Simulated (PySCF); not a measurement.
Gas-phase reaction: Te(CH3)2 + 2 C2H6 = H2Te + 2 C3H8

Energies from PySCF (xtb for GFN2), thermal terms from the rigid-rotor harmonic-oscillator model, ideal gas at 1 bar. † marks an energy on the PBE0/def2-TZVP geometry and frequencies; other levels use their own. All species are closed-shell singlets. Te: scalar-relativistic def2 core potential, no spin-orbit coupling.

PBE/def2-SVP gives ΔH°(298 K) = -17 kJ.

### Question
What do PBE0/def2-SVP†, ωB97X-V/def2-TZVP†, GFN2-xTB give?

### Answer
PBE0/def2-SVP†: -23 kJ; ωB97X-V/def2-TZVP†: -5 kJ; GFN2-xTB: -74 kJ. For scale, ΔH°(298 K) is -17 kJ at this level, -3 kJ at ωB97M-V/def2-TZVP†, and runs from -74 to 9 kJ over the 18 levels computed († marks an energy on the PBE0/def2-TZVP geometry).
